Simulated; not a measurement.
A run for the program: R-r2SCAN/def2-TZVPP on CH3FOPb (SMILES C[O][Pb][F]), a point of a torsion scan. Elements past Kr take the def2 small-core potentials; no spin–orbit coupling.

Input for the program:
```yaml
crystal:
  periodic: [false, false, false]
  atoms:
    - {symbol: C, position_ang: [-0.94287780, -0.18963225, 0.20495025]}
    - {symbol: O, position_ang: [-0.38611617, 1.07526091, 0.07270902]}
    - {symbol: Pb, position_ang: [-0.33450731, 2.91830901, -0.84412631]}
    - {symbol: F, position_ang: [-1.91192210, 2.96732658, -2.25306494]}
    - {symbol: H, position_ang: [-0.55701008, -0.85639535, -0.57473717]}
    - {symbol: H, position_ang: [-2.03401442, -0.15770091, 0.11492539]}
    - {symbol: H, position_ang: [-0.67773425, -0.60579963, 1.18402272]}
basis:
  gaussian:
    orbitals: def2-TZVPP
hamiltonian:
  xc: {name: r2SCAN}
scf: {lower_state_search: off}
```

### Question
Predict the final total energy.

### Answer
-407.9781 hartree.
